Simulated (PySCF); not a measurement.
Gas-phase reaction: 2 GeH4 + C4H10 (isobutane) + 2 C2H3 (vinyl) = 2 Ge(CH3)4

Energies from PySCF (xtb for GFN2), thermal terms from the rigid-rotor harmonic-oscillator model, ideal gas at 1 bar. † marks an energy on the PBE0/def2-TZVP geometry and frequencies; other levels use their own. 6-31G* has spherical d functions here. Open shells (unrestricted): C2H3 (vinyl) (multiplicity 2); the rest are closed-shell singlets. GFN2 has no spin-polarisation term. B3LYP is the form with VWN-RPA correlation. Ge: all electrons, no relativistic terms. The harmonic model lacks anharmonicity and excited electronic states, which grow with temperature; levels with a mode under 35 cm⁻¹ are left out. Internal rotation in C4H10 (isobutane), Ge(CH3)4 is treated as a harmonic vibration of one conformer, which makes the entropy rough.

```json
[
 {"level": "B3LYP/6-31G*", "ΔE electronic, kJ": "-840", "ΔH°(298 K), kJ": "-764", "ΔS°(298 K), J/K": "-436", "ΔG°(1800 K), kJ": "-33"},
 {"level": "BLYP/def2-TZVP†", "ΔE electronic, kJ": "-798", "ΔH°(298 K), kJ": "-727", "ΔS°(298 K), J/K": "-439", "ΔG°(1800 K), kJ": "6"},
 {"level": "GFN2-xTB", "ΔE electronic, kJ": "-728", "ΔH°(298 K), kJ": "-655", "ΔS°(298 K), J/K": "-419", "ΔG°(1800 K), kJ": "46"},
 {"level": "PBE/def2-SVP", "ΔE electronic, kJ": "-870", "ΔH°(298 K), kJ": "-800", "ΔS°(298 K), J/K": "-436", "ΔG°(1800 K), kJ": "-73"},
 {"level": "PBE/def2-TZVP†", "ΔE electronic, kJ": "-886", "ΔH°(298 K), kJ": "-815", "ΔS°(298 K), J/K": "-439", "ΔG°(1800 K), kJ": "-82"},
 {"level": "r2SCAN/def2-TZVP†", "ΔE electronic, kJ": "-890", "ΔH°(298 K), kJ": "-819", "ΔS°(298 K), J/K": "-439", "ΔG°(1800 K), kJ": "-86"},
 {"level": "ωB97X-V/def2-TZVP†", "ΔE electronic, kJ": "-930", "ΔH°(298 K), kJ": "-859", "ΔS°(298 K), J/K": "-439", "ΔG°(1800 K), kJ": "-126"}
]
```
ΔH° is lowest at ωB97X-V/def2-TZVP† and highest at GFN2-xTB. No reference value is set beside these.
